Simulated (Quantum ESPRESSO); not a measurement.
Field gradients of Rb$_{2}$LiBiBr$_{6}$ from PBE PAW (JTH datasets; density from pw.x of a modified build of Quantum ESPRESSO, gradients reconstructed from it by a script). The input of pw.x:

```
&CONTROL
  calculation = 'scf'
  prefix = 'x'
  pseudo_dir = './pseudo'
  outdir = './out'
  tprnfor = .true.
/
&SYSTEM
  ibrav = 0
  nat = 10
  ntyp = 4
  ecutwfc = 40
  ecutrho = 160
  occupations = 'fixed'
  nbnd = 43
/
&ELECTRONS
  conv_thr = 1e-11
/
ATOMIC_SPECIES
Rb 85.468 Rb.GGA_PBE-JTH.UPF
Li 6.940 Li.GGA_PBE-JTH.UPF
Bi 208.980 Bi.GGA_PBE-JTH.UPF
Br 79.904 Br.GGA_PBE-JTH.UPF
CELL_PARAMETERS angstrom
    0.000000000000     5.617950000000     5.617950000000
    5.617950000000     0.000000000000     5.617950000000
    5.617950000000     5.617950000000     0.000000000000
ATOMIC_POSITIONS crystal
Rb     0.750000000000     0.750000000000     0.750000000000
Rb     0.250000000000     0.250000000000     0.250000000000
Li     0.500000000000     0.500000000000     0.500000000000
Bi     0.000000000000     0.000000000000     0.000000000000
Br     0.744880000000     0.255120000000     0.255120000000
Br     0.255120000000     0.744880000000     0.744880000000
Br     0.255120000000     0.744880000000     0.255120000000
Br     0.744880000000     0.255120000000     0.744880000000
Br     0.255120000000     0.255120000000     0.744880000000
Br     0.744880000000     0.744880000000     0.255120000000
K_POINTS automatic
4 4 4 0 0 0
```
The geometry is a computed Materials Project entry, not a measured one. It is Rb2LiBiBr6 in Fm-3m; whether this form has been observed was not checked. Stability against distortions was not tested.

Vzz is the sum of three terms, each taken along its main axis: the smooth valence density, the ions (nucleus and frozen core) with the augmentation charges of all other spheres, and the all-electron minus smooth density in the atom's own sphere. The split hangs on the datasets.  Cores are frozen. Against all-electron runs on small test molecules, this scheme's |Vzz| missed by −5 % on Br.

```csv
site,smooth valence density,ions and other spheres,own sphere,Vzz (a.u.)
"Br (atoms 5, 6, 7, 8, 9, 10)",-0.023,0.086,?,?
```

Fill in the missing entries.


- Br (atoms 5, 6, 7, 8, 9, 10), own sphere: 2.365
- Br (atoms 5, 6, 7, 8, 9, 10), Vzz (a.u.): 2.428
